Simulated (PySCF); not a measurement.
Gas-phase reaction: CH3CF3 = CH2CF2 + HF

Energies from PySCF (xtb for GFN2), thermal terms from the rigid-rotor harmonic-oscillator model, ideal gas at 1 bar. † marks an energy on the PBE0/def2-TZVP geometry and frequencies; other levels use their own. MP2 and CCSD(T) freeze the core. 6-31G* has spherical d functions here. All species are closed-shell singlets. MP2 isn't extrapolated to the basis-set limit; its ΔH°(298 K) is 163.1 kJ in def2-SVP and 133.0 kJ in def2-TZVPP. CCSD(T) isn't extrapolated to the basis-set limit; its ΔH°(298 K) is 160.8 kJ in def2-SVP and 133.2 kJ in def2-TZVPP. The harmonic model lacks anharmonicity and excited electronic states, which grow with temperature; levels with a mode under 35 cm⁻¹ are left out. Internal rotation in CH3CF3 is treated as a harmonic vibration of one conformer, which makes the entropy rough.

```json
[
 {"level": "CCSD(T)/def2-SVP†", "ΔE electronic, kJ": "171", "ΔH°(298 K), kJ": "161", "ΔS°(298 K), J/K": "152", "ΔG°(1400 K), kJ": "-54"},
 {"level": "CCSD(T)/def2-TZVPP†", "ΔE electronic, kJ": "144", "ΔH°(298 K), kJ": "133", "ΔS°(298 K), J/K": "152", "ΔG°(1400 K), kJ": "-81"},
 {"level": "GFN2-xTB", "ΔE electronic, kJ": "180", "ΔH°(298 K), kJ": "169", "ΔS°(298 K), J/K": "149", "ΔG°(1400 K), kJ": "-40"},
 {"level": "HF/6-31G*", "ΔE electronic, kJ": "207", "ΔH°(298 K), kJ": "194", "ΔS°(298 K), J/K": "153", "ΔG°(1400 K), kJ": "-24"},
 {"level": "M06-2X/def2-TZVP†", "ΔE electronic, kJ": "155", "ΔH°(298 K), kJ": "144", "ΔS°(298 K), J/K": "152", "ΔG°(1400 K), kJ": "-70"},
 {"level": "MP2/def2-SVP†", "ΔE electronic, kJ": "174", "ΔH°(298 K), kJ": "163", "ΔS°(298 K), J/K": "152", "ΔG°(1400 K), kJ": "-51"},
 {"level": "PBE/def2-TZVP†", "ΔE electronic, kJ": "142", "ΔH°(298 K), kJ": "132", "ΔS°(298 K), J/K": "152", "ΔG°(1400 K), kJ": "-83"},
 {"level": "PBE0/def2-TZVP", "ΔE electronic, kJ": "156", "ΔH°(298 K), kJ": "146", "ΔS°(298 K), J/K": "152", "ΔG°(1400 K), kJ": "-69"},
 {"level": "r2SCAN/def2-TZVP†", "ΔE electronic, kJ": "160", "ΔH°(298 K), kJ": "150", "ΔS°(298 K), J/K": "152", "ΔG°(1400 K), kJ": "-65"},
 {"level": "ωB97X-V/def2-TZVP†", "ΔE electronic, kJ": "167", "ΔH°(298 K), kJ": "157", "ΔS°(298 K), J/K": "152", "ΔG°(1400 K), kJ": "-58"}
]
```
ΔH° is lowest at PBE/def2-TZVP† and highest at HF/6-31G*. No reference value is set beside these.
